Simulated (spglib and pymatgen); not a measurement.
Space group Pm-3n (No. 223); a = b = c = 8.1975 Å, α = β = γ = 90.00°

```csv
atom,site,symmetry,x,y,z
Ba,8e,.32,0.2500,0.2500,0.2500
Gd,2a,m-3.,0.0000,0.0000,0.0000
Cu,6b,mmm..,0.0000,0.0000,0.5000
O,12f,mm2..,0.0000,0.0000,0.2742
O,6c,-4m.2,0.0000,0.5000,0.2500
```

Primitive lattice vectors (Å):
```
8.1975  0.0000  0.0000
0.0000  8.1975  0.0000
0.0000  0.0000  8.1975
```

### Question
Give the reciprocal lattice vectors (with 2π) and the volume of the Brillouin zone.

### Answer
rows in 1/Å:
```
0.7665  0.0000  0.0000
0.0000  0.7665  0.0000
0.0000  0.0000  0.7665
```

Zone volume 0.4503 Å⁻³.

### Question
How many irreducible k-points remain of a Γ-centred 4×4×4 mesh, with time reversal?

### Answer
10 of 64.

Structure: Materials Project mp-1214933, relaxed with DFT. By spglib and pymatgen, symprec 0.01 Å.
